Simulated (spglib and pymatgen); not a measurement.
DyScSb: tetragonal, a = 4.3337 Å, b = 4.3337 Å, c = 8.1857 Å, α = 90.00°, β = 90.00°, γ = 90.00°.

Task: Compute d for (-1 1 1) and (203) and their interplanar angle.

Result: d(-1 1 1) = 2.870 Å, d(203) = 1.697 Å, angle between normals 107.5°; both lie in the zone [3 5 -2].

Task: Give the spacings of the planes (310) and (1 0 -1) and the angle between them.

Result: d(310) = 1.370 Å, d(1 0 -1) = 3.830 Å, angle between normals 33.0°; both lie in the zone [-1 3 -1].

Task: Compute d for (113) and (3 -2 3) and their interplanar angle.

Result: d(113) = 2.038 Å, d(3 -2 3) = 1.100 Å, angle between normals 65.1°; both lie in the zone [9 6 -5].

Structure: Materials Project mp-1018677, relaxed with DFT. Analysis: spglib and pymatgen, 0.01 Å.
